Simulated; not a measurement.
# Is TiZnSn in the AlB2 type a stable metal?, part 3 of 3

Question: is the lattice of TiZnSn in the AlB2 type stable, and if so, what are its coupling constant and resistivity?

DFT LDA, scalar-relativistic, plane waves, PAW; PAW set soft_1.

So far, lowest on path (cm⁻¹): step 5 (phonons: q 2×2×2, k 4×4×6) -35.5. The relaxed cell has a = 4.444, c = 2.968 Å (conventional setting).

The structure was built from a prototype and need not be the compound's stable phase.

### 6. Phonons: q 3×3×2, k 6×6×8

An imaginary mode on so few k-points may come from the sampling, so the phonons are repeated with another q and k mesh.

File input.yaml:

```yaml
crystal:
  lattice:
    - [4.4442386913, 0.0, 0.0]
    - [-2.2221193456, 3.8488236072, 0.0]
    - [0.0, 0.0, 2.9681702655]
  atoms:
    - { symbol: Ti, position: [0.0, 0.0, 0.0] }
    - { symbol: Sn, position: [0.3333333333, 0.6666666667, 0.5] }
    - { symbol: Zn, position: [0.6666666667, 0.3333333333, 0.5] }
kpoints:
  mp_grid: { grid: [6, 6, 8] }
hamiltonian:
  xc: lda
  pseudopotentials: { kind: paw, paw: { folder: soft_1 }, xc_functional: pbe }
scf:
  occupations: { method: methfessel_paxton, width: 0.2 }
output:
  eigenvalues: true
phonons:
  method: dfpt
  qmesh: [3, 3, 2]
  temperatures: { t_max: 1000, t_step: 50 }
  qpath:
    path:
      - [[0.0, 0.0, 0.0], [0.5, 0.0, 0.0], [0.33333333, 0.33333333, 0.0], [0.0, 0.0, 0.0], [0.0, 0.0, 0.5], [0.5, 0.0, 0.5], [0.33333333, 0.33333333, 0.5], [0.0, 0.0, 0.5]]
      - [[0.5, 0.0, 0.5], [0.5, 0.0, 0.0]]
      - [[0.33333333, 0.33333333, 0.5], [0.33333333, 0.33333333, 0.0]]
    npoints: 10
```

Command:

```bash
$ dft run input.yaml --threads 4 --pin off --max-ram 12288MiB --backend cpu --events-out ev --progress --plain --runs-dir out
```

Numbers of over 12 decimals in the logs are rounded to 6 here.

Log:

```text
[...]
Crystal: 3 atoms, lattice volume = 50.771 Å³
Basis set: ecut = 420 eV, 987 PW (Γ), exchange–correlation on 60×60×40 points (8 copies of the dense FFT grid, shifted against one another)
Bands: 23, of which v1, the nominal top of the filled ones, is band 19 counted from 1 (18 counted from 0)
Symmetry: 12 space group operations
k-points: 35 of 288 (time reversal used)
[...]
SCF iter   1: F=—  HF=-11577.738972 eV  |F-HF|=—  |Δ(HF+E_count)|=         —  Δρ=7.86e-2  dr2=6.15e0  ethr=3.10e-3  ⟨swp⟩=5.2  Hψ=3511  notcnv=0
[...]
SCF iter  11: F=-11576.488124 eV  HF=-11576.488124 eV  |F-HF|=3.64e-12  |Δ(HF+E_count)|=  2.73e-11  S|Δr|=    0.00e0  Δρ=7.04e-8  dr2=2.61e-12  ethr=1.00e-12  ⟨swp⟩=6.2  Hψ=3928  notcnv=0
SCF 1 converged in 11 iterations: F = -11576.488124 eV  dr2 = 2.61e-12
[...]
SCF iter   6: F=-11576.488124 eV  HF=-11576.488124 eV  |F-HF|=1.82e-12  |Δ(HF+E_count)|=  1.27e-11  S|Δr|=    0.00e0  Δρ=8.27e-8  dr2=3.86e-12  ethr=1.00e-12  ⟨swp⟩=2.0  Hψ=1973  notcnv=0
SCF 2 converged in 6 iterations: F = -11576.488124 eV  dr2 = 3.86e-12
[...]
WARN: eigensolver did not converge in 2 slots of this pass, the one above among them; of largest residual over every band (k=31): 1 band(s) unlocked (lowest unlocked band 22, counted from 0; max residual 9.83e-4 eV among the unlocked bands, 9.83e-4 eV over every band); of lowest unlocked band (k=7): band 22
[...]
SCF converged after 11 iterations
[...]
Free energy (F): -11576.488124 eV
[...]
Internal energy: -11576.483141 eV  (E = F + TS)
E sigma→0 (E₀):  -11576.486878 eV
Entropy (-TS):   -0.004982 eV (-1.661 meV/atom)
Fermi energy:    14.190600 eV
[...]
--- Band table (eV; the first three rows and the last of 35) ---
  k-point 0: bands = [... 15 lower, 11.0924, 11.0924, 12.8041, 13.3967, 15.6790, 15.6790, 15.7448, 15.7448]
  k-point 1: bands = [... 15 lower, 11.3702, 11.3702, 13.0090, 13.5621, 14.6864, 14.6864, 16.8953, 16.8953]
  k-point 2: bands = [... 15 lower, 12.1489, 12.1489, 12.4738, 13.8822, 13.8822, 14.0522, 15.8754, 17.1995]
  k-point 34: bands = [... 15 lower, 9.5130, 10.1631, 11.5912, 12.2432, 14.7840, 15.4993, 15.5829, 15.6681]
[...]
ASR residual: 6.192e-5 → 0.000e0 eV/Å²; symmetrization residual: 7.087e-6 eV/Å²
  ASR residual per site (eV/Å²): 9.66e-6 2.48e-5 6.19e-5
  Γ frequencies (cm⁻¹): 0.00 0.00 0.00 32.88 156.00 175.16 175.16 213.21 213.21
--- Phonons (arbitrary-q DFPT): 6 irreducible q on the 3×3×2 mesh ---
[...]
interpolated dispersion: 93 rows × 9 modes
[...]
```

Elapsed: 2.1 min, on 4 threads of Arm Neoverse V1, shared host; peak memory 0.71 GiB.

Numbers from this step:

- share of imaginary modes in the plain interpolation between solved wavevectors: 0.0592
- highest frequency, solved or plainly interpolated: 258.4 cm⁻¹

Solved on the 3×3×2 mesh alone; all other wavevectors are interpolated. The phonon branches at the labelled points (cm⁻¹):

```
    point  branch 1  branch 2  branch 3  branch 4  branch 5  branch 6  branch 7  branch 8  branch 9
        Γ         0         0         0        33       156       175       175       213       213
  halfway       -45        43        52        78       124       134       165       219       231
        M       -57        51        67        77        86       156       173       197       240
  halfway       -62        50        52        67       111       167       174       198       235
        K       -64        29        54        67       122       174       184       194       229
  halfway       -52        46        56        88       113       132       167       219       231
        Γ         0         0         0        33       156       175       175       213       213
  halfway        31        66        66       124       179       179       187       216       216
        A        30        94        94       177       183       183       212       218       218
  halfway        35        84       106       138       180       198       213       221       226
        L        -7        76       116       127       169       178       223       224       239
  halfway       -32        66       109       141       166       182       208       223       251
        H       -47        58       101       155       164       187       193       223       258
  halfway        32        78       113       131       178       202       207       216       236
        A        30        94        94       177       183       183       212       218       218
jump to L        -7        76       116       127       169       178       223       224       239
  halfway        22        56        81       119       129       174       188       220       235
        M       -57        51        67        77        86       156       173       197       240
jump to H       -47        58       101       155       164       187       193       223       258
  halfway       -47        45        76       102       172       180       186       202       243
        K       -64        29        54        67       122       174       184       194       229
```

The phonon branches as a text plot (rows in cm⁻¹):

```
    252 |                               *****             ***
    238 |   *****   **               ***     *    ********   **
    225 | **     ***  **          *************** ****         **
    211 |*  **     ***  *************   *     **** *  *   ***
    198 |     *****           *   ***    *****      *  ****  ****
    184 |         *         ******** *******  *****  **   *******
    171 |*  **********  ****   ***  ****** ***  ************ * **
    158 |***  ***  *  *****   *   *       **           ***
    144 |  * *      * **           *     *    **   *      *   *
    131 |   *        **      *      *****   *     *****    *   **
    117 |        *****              *****   **    *  *      *
    104 |   *   *           *      *     ***  **   *  **     *
     90 |   ****              ******           ***  *   *****
     77 |     **     **    *        ****     **   *  *****   **
     63 |  ***********       *          *****      **  ***    ***
     50 | **************    *                        * *******  *
     37 |***     *    ***************         ***     *       **
     23 |         *     * *          *       *   *  ***         *
     10 |*              * *           *            *
     -4 |*               *             *          *
    -17 |               *                   *
    -31 | *            *                *
    -44 |  **         *                  ***           *  ****
    -57 |    *********                                  **    ***
         Γ    M   K      Γ       A     L  H     A|L     M|H     K
```

Lowest modes at the softest wavevector of the mesh. Modes at q = (-0.333, -0.333, 0.000), with each element's share of the kinetic energy (negative means imaginary):

```
mode  frequency (cm⁻¹)  Ti %  Sn %  Zn %
   1             -64.2    74    26     0
   2              28.6     0    60    40
   3              53.5     0     0   100
   4              67.4     0   100     0
   5             122.3    77     0    23
   6             174.5   100     0     0
```

Displacements in mode 1 (-64.2 cm⁻¹), the largest set to 1, in the home cell (x, y, z of the real part, then of the imaginary part):
```
Ti1  1.00  0.04  0.00 -0.04  1.00  0.00
Sn2 -0.38  0.01  0.00  0.01  0.38  0.00
Zn3  0.00  0.00  0.00  0.00  0.00  0.00
```

Displacements in mode 2 (28.6 cm⁻¹), the largest set to 1, in the home cell (x, y, z of the real part, then of the imaginary part):
```
Ti1  0.00  0.00  0.00  0.00  0.00  0.00
Sn2 -0.45  0.78  0.00 -0.78 -0.45  0.00
Zn3 -1.00  0.00  0.00  0.00  1.00  0.00
```

The modes has structure finer than the step of the table below, so its rows give means over 10 cm⁻¹, whole bins alone (the curve runs from -74.2 to 276 cm⁻¹). Peaks (cm⁻¹: height): Sn 66.7: 0.0310, 218.6: 0.0309, 234.0: 0.0214; Ti 174.6: 0.0468; Zn -34.5: 0.0074, 33.7: 0.0341, 49.1: 0.0251, 218.6: 0.0371, 234.0: 0.0284.

Phonopy on the run's constants, 15x15x19 mesh, Gaussian sigma 2.5 cm⁻¹. Modes against wavenumber; means over each step; values in 1/cm⁻¹/cell:

```
wavenumber (cm⁻¹)       Sn       Ti       Zn
              -60  0.00263  0.00443   6.6e-4
              -50  0.00325  0.00441  0.00261
              -40  0.00294  0.00363  0.00588
              -30  0.00194  0.00207  0.00530
              -20  0.00137  0.00143  0.00514
              -10   7.5e-4   7.6e-4  0.00343
                0   2.4e-4   2.5e-4  0.00131
               10   5.9e-4   5.6e-4  0.00274
               20  0.00186  0.00146  0.00787
               30  0.00281  0.00138   0.0203
               40  0.00645  0.00162   0.0213
               50   0.0134  0.00234   0.0209
               60   0.0258  0.00432   0.0113
               70   0.0245  0.00478   0.0103
               80   0.0168  0.00541  0.00798
               90   0.0147  0.00679  0.00576
              100   0.0145  0.00772  0.00444
              110   0.0163  0.00978  0.00495
              120   0.0163   0.0105  0.00565
              130   0.0156   0.0108  0.00693
              140  0.00885   0.0115  0.00627
              150  0.00666   0.0143  0.00595
              160  0.00609   0.0229  0.00567
              170  0.00556   0.0384  0.00535
              180  0.00597   0.0362   0.0125
              190  0.00595   0.0200   0.0110
              200  0.00845   0.0167   0.0125
              210   0.0148   0.0166   0.0184
              220   0.0241   0.0172   0.0286
              230   0.0154  0.00849   0.0204
              240   0.0121  0.00867   0.0154
              250  0.00262  0.00349  0.00285
              260   3.9e-4   5.8e-4   4.0e-4
              270        0        0        0
```

No LO-TO term; unit eigenvectors of the mass-weighted matrix. Modes at Γ, with each element's share of the kinetic energy:

```
mode  frequency (cm⁻¹)  symmetry  Ti %  Sn %  Zn %
   1               0.0   unnamed    21    51    28
   2               0.0   unnamed    21    51    28
   3               0.0   unnamed    21    51    28
   4              32.9      A2''     0    33    67
   5             156.0      A2''    79    16     5
   6             175.2        E'    78     8    14
   7             175.2        E'    78     8    14
   8             213.2        E'     1    41    58
   9             213.2        E'     1    41    58
```

Displacements in mode 4 (32.9 cm⁻¹), the largest set to 1:
```
Ti1  0.00  0.00 -0.08
Sn2  0.00  0.00 -0.52
Zn3  0.00  0.00  1.00
```

Displacements in mode 5 (156.0 cm⁻¹), the largest set to 1:
```
Ti1  0.00  0.00  1.00
Sn2  0.00  0.00 -0.29
Zn3  0.00  0.00 -0.21
```

Among the solved wavevectors the lowest mode, translations apart, is -64.2 cm⁻¹, imaginary.

### 7. Outcome

```yaml
phonon_run_of_the_rows_without_a_label_of_their_own: LDA, q 3×3×2, k 6×6×8
softest_mode_on_the_q_mesh: -64.2 cm⁻¹ at q = (-0.333, -0.333, 0)
highest_frequency_solved_or_plainly_interpolated: 258 cm⁻¹
```

**Reading.** The lattice is dynamically unstable at this level: a mode at q = (-0.333, -0.333, 0) is imaginary, 64.2i cm⁻¹, so no harmonic coupling constant or resistivity is defined for this structure. These meshes are coarse, and single modes of a metal can move by tens of cm⁻¹ with the k mesh. The coarser mesh found an imaginary mode at another wavevector, which this mesh lacks. The phonon runs are not spin-polarised. The PAW files were made for PBE; under other functionals the run regenerates their frozen core. The structure was built by hand as an ordered model, and its stability against other phases was not tested.

[Logs are printed without paths, hosts, clocks, repeated set-up lines and the standing remarks that a program may print on its own settings, such as how far it seeks lower states.]

[Hosts, paths, dates, database ids (printed as entryN), source tags and the programs' standing remarks are cut or masked in the printed files.]
